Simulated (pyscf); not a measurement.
Optimised with ωB97X-D3(BJ)/def2-SVP in PySCF. Correlated levels are frozen-core, on RHF or UHF. ΔMP2 is the change of the MP2 total energy from the triple- to the quadruple-zeta basis.

SMILES: [AlH2][AsH2]
```xyz
6

Al    -0.0489    -0.6971     0.6011
As     1.5158     0.8065    -0.4439
H     -0.5168    -0.4299     2.0936
H     -0.6703    -1.8922    -0.2377
H      2.2788    -0.3345    -1.0952
H      2.4025     0.8444     0.7893
```

Question: What are the homolytic bond dissociation enthalpies (298 K) of H₂Al–AsH₂ at CCSD(T)/def2-TZVPP + ΔMP2(QZVPP), weakest first?

Answer: Al–As to AlH₂• + AsH₂•: 2.91 eV; As–H to H₂Al–AsH• + H•: 3.29 eV; Al–H to [HAl–AsH₂]• + H•: 3.59 eV. Ring and multiple bonds, and those that leave no two simple radicals, are not listed. The radicals are drawn with the spin at the cut bond; how far it spreads was not checked. [HAl–AsH₂]• lies 0.38 eV over its isomer H₂Al–AsH•, and others may lie lower still (electronic energy, ωB97M-D3(BJ)). Other isomers of H₂Al–AsH• were not searched in full and may lie lower. The CCSD(T) − MP2 part came from the unnamed code, without density fitting, on the same reference. The frozen core leaves the outer d or s,p core shells of the metals and heavy elements correlated in the MP2 and CC values, and def2-TZVPP describes them poorly, which can shift differences by a few kcal/mol. Elements up to Kr have no core potential and no relativistic terms here.
